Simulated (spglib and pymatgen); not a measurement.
Space group Fd-3m, origin choice 1 (No. 227); a = b = c = 12.6413 Å, α = β = γ = 90.00°

```json
[
 {"atom": "Dy", "site": "16c", "symmetry": ".-3m", "x": "0.1250", "y": "0.1250", "z": "0.1250"},
 {"atom": "Cd", "site": "8b", "symmetry": "-43m", "x": "0.5000", "y": "0.5000", "z": "0.5000"},
 {"atom": "Te", "site": "32e", "symmetry": ".3m", "x": "0.3691", "y": "0.3691", "z": "0.3691"}
]
```

Q: List the spots of the zero-order Laue zone for the beam along [111].

A: one of each Friedel pair, out to 0.45 1/Å (kinematic intensities, thin crystal, no double diffraction; above 0.5 % of the strongest):

```csv
hkl,g (1/Å),d (Å),I (%)
2 0 -2,0.224,4.469,3.7
2 -2 0,0.224,4.469,3.7
0 2 -2,0.224,4.469,3.7
4 -2 -2,0.388,2.580,1.9
2 2 -4,0.388,2.580,1.9
2 -4 2,0.388,2.580,1.9
4 0 -4,0.447,2.235,100
4 -4 0,0.447,2.235,100
0 4 -4,0.447,2.235,100
```

The structure is the DFT-relaxed one (GGA, GGA+U or r2SCAN) of Materials Project entry mp-1104560. Worked out with spglib and pymatgen to 0.01 Å.
